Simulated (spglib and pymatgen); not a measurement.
```yaml
crystal:
  lattice:
    - [2.44885, 1.41384, 8.72565]
    - [-2.44885, 1.41384, 8.72565]
    - [0.00000, -2.82768, 8.72565]
  atoms:
    - { symbol: Nb, position: [0.83462, 0.83462, 0.83462] }
    - { symbol: Nb, position: [0.16538, 0.16538, 0.16538] }
    - { symbol: Nb, position: [0.65624, 0.65624, 0.65624] }
    - { symbol: Nb, position: [0.34376, 0.34376, 0.34376] }
    - { symbol: Nb, position: [0.55112, 0.55112, 0.55112] }
    - { symbol: Nb, position: [0.44888, 0.44888, 0.44888] }
    - { symbol: Co, position: [0.00000, 0.00000, 0.00000] }
    - { symbol: Co, position: [0.91079, 0.40633, 0.91079] }
    - { symbol: Co, position: [0.08921, 0.59367, 0.08921] }
    - { symbol: Co, position: [0.91079, 0.91079, 0.40633] }
    - { symbol: Co, position: [0.08921, 0.08921, 0.59367] }
    - { symbol: Co, position: [0.40633, 0.91079, 0.91079] }
    - { symbol: Co, position: [0.59367, 0.08921, 0.08921] }
```

### Question
Give the reciprocal lattice vectors (with 2π) and the volume of the Brillouin zone.

### Answer
rows in 1/Å:
```
 1.2829   0.7407   0.2400
-1.2829   0.7407   0.2400
 0.0000  -1.4814   0.2400
```

Zone volume 1.368 Å⁻³.

### Question
Reduce the Γ-centred 8×8×8 Monkhorst–Pack mesh by symmetry and time reversal: how many points are left?

### Answer
65 of 512.

### Question
Give a standard band path and its points in this reciprocal basis.

### Answer
Several could match; the one computed here: the path of Hinuma et al. (seekpath, lattice type hR1): Γ–T, T–H_2, H_0–L, L–Γ, Γ–S_0, S_2–F, F–Γ.

```tsv
point	k1	k2	k3
Γ	0.0000	0.0000	0.0000
T	0.5000	0.5000	0.5000
H_2	0.8158	0.1842	0.5000
H_0	0.5000	-0.1842	0.1842
L	0.5000	0.0000	0.0000
S_0	0.3421	-0.3421	0.0000
S_2	0.6579	0.0000	0.3421
F	0.5000	0.0000	0.5000
```

The structure is the DFT-relaxed one (GGA, GGA+U or r2SCAN) of Materials Project entry mp-7250. By spglib and pymatgen, symprec 0.01 Å.
